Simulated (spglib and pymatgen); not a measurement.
# TmCdCu₄ structure problem

An unreduced description of a crystal follows.

```yaml
crystal:
  lattice:
    - [1.89242, -3.36369, 3.20550]
    - [5.41457, -6.45749, -2.12034]
    - [-0.74598, 4.73462, 1.48248]
  atoms:
    - { symbol: Cd, position: [0.90773, 0.29867, 0.13801] }
    - { symbol: Cu, position: [0.28181, 0.67275, 0.63433] }
    - { symbol: Cu, position: [0.78549, 0.67275, 0.13801] }
    - { symbol: Cu, position: [0.28181, 0.17643, 0.64169] }
    - { symbol: Cu, position: [0.28181, 0.67275, 0.13801] }
    - { symbol: Tm, position: [0.65773, 0.04867, 0.13801] }
```

Task: What is the symmetry of this crystal? Give space group, standard cell and sites.

Result: Cubic, point group -43m, Pearson symbol cF24; the primitive cell holds 6 atoms. Sites, in one of the equivalent choices of origin:

Space group F-43m (No. 216); a = b = c = 7.095 Å, α = β = γ = 90.00°

| atom | site | symmetry | x | y | z |
|---|---|---|---|---|---|
| Tm | 4a | -43m | 0.0000 | 0.0000 | 0.0000 |
| Cd | 4d | -43m | 0.7500 | 0.7500 | 0.7500 |
| Cu | 16e | .3m | 0.3759 | 0.3759 | 0.3759 |

The structure is the DFT-relaxed one (GGA, GGA+U or r2SCAN) of Materials Project entry mp-1206022. Worked out with spglib and pymatgen to 0.01 Å.
